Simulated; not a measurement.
Quick settings and what they miss: LaSi3Ir (P1, 5 atoms in the cell)

Self-consistent single point.

```yaml
crystal:
  lattice:
    - [-2.14391, 2.14391, 4.93750]
    - [2.14391, -2.14391, 4.93750]
    - [2.14391, 2.14391, -4.93750]
  atoms:
    - { symbol: La, position: [0.00639, 0.00112, 0.99958] }
    - { symbol: Si, position: [0.24520, 0.74125, 0.50608] }
    - { symbol: Si, position: [0.73463, 0.23885, 0.50071] }
    - { symbol: Si, position: [0.57813, 0.59040, 0.99714] }
    - { symbol: Ir, position: [0.34615, 0.33889, 0.99649] }
```

Method of the run: PBEsol, default PAW files made with PBE (plane waves).

Base settings: basis.ecutwfc = 420 eV; kpoints.mp_grid.grid = 6 6 7; hamiltonian.xc = pbesol; hamiltonian.pseudopotentials = {kind: paw} (the program's default PAW files); scf.occupations.method = cold; scf.occupations.width = 0.1 eV.

Tight run (finer mesh or higher cutoff; not a proven limit): basis.ecutwfc: 420 eV → 590 eV; kpoints.mp_grid.grid: 6 6 7 → 9 9 10; scf.convergence.dr2_threshold: default (1e-07 eV) → 1e-09 eV. It gave Fermi level (on the code's own zero) 13.28 eV; pressure -2.44 GPa; largest force (vector length) 0.492 eV/Å.

Quick runs, as changes from the base:
- A: the base itself
- B: basis.ecutwfc: 420 eV → 250 eV; kpoints.mp_grid.grid: 6 6 7 → 1 1 1; hamiltonian.xc: pbesol → lda; scf.occupations.width: 0.1 eV → 0.136 eV [LDA (PW92)]
- C: basis.ecutwfc: 420 eV → 250 eV; kpoints.mp_grid.grid: 6 6 7 → 3 3 3; hamiltonian.xc: pbesol → lda [LDA (PW92)]
- D: kpoints.mp_grid.grid: 6 6 7 → 4 4 4; scf.occupations.method: cold → gaussian; scf.occupations.width: 0.1 eV → 0.2 eV; scf.convergence.dr2_threshold: default (1e-07 eV) → 0.0001 eV
- E: basis.ecutwfc: 420 eV → 250 eV; kpoints.mp_grid.grid: 6 6 7 → 6 6 6; kpoints.mp_grid.shift: default → 0.5 0.5 0.5
- F: basis.ecutwfc: 420 eV → 210 eV; kpoints.mp_grid.grid: 6 6 7 → 4 4 4; scf.occupations.width: 0.1 eV → 0.272 eV

Energies are extrapolated to zero smearing width, which holds to low order in the width alone.

Dashes: energy of B, C, another energy zero.

† marks runs with another functional, U, potentials or spin treatment: their distance from the tight run is not a convergence error alone.

The count of work is k-points × plane waves × bands × iterations; it is no time. 

Pressures in the table are the program's without its Pulay estimate, at a fixed set of plane waves; the tight run's value above holds the estimate.

The starting cell comes from a database of computed structures (which also holds hypothetical and non-ambient phases and stackings), without a prior relaxation at this level. Its atoms were displaced at random from the sites of space group no. 107. Spin polarisation is off.

```
run  energy less tight (meV/atom)  pressure less tight (GPa)  largest miss in a force vector (eV/Å)  count of work / tight
---  ----------------------------  -------------------------  -------------------------------------  ---------------------
A                             1.4                       0.01                                  0.063                   0.16
B†                              –                     -23.86                                  2.843                0.00077
C†                              –                     -24.89                                  0.493                 0.0083
D                           -12.9                      -0.06                                  0.270                  0.039
E                           424.0                     -22.22                                  0.113                  0.064
F                          1618.1                     -65.04                                  0.362                  0.018
```

Among the runs at the tight run's level, the energy misses run from 1.4 to 1618.1 meV/atom.

Keys are those of the program.
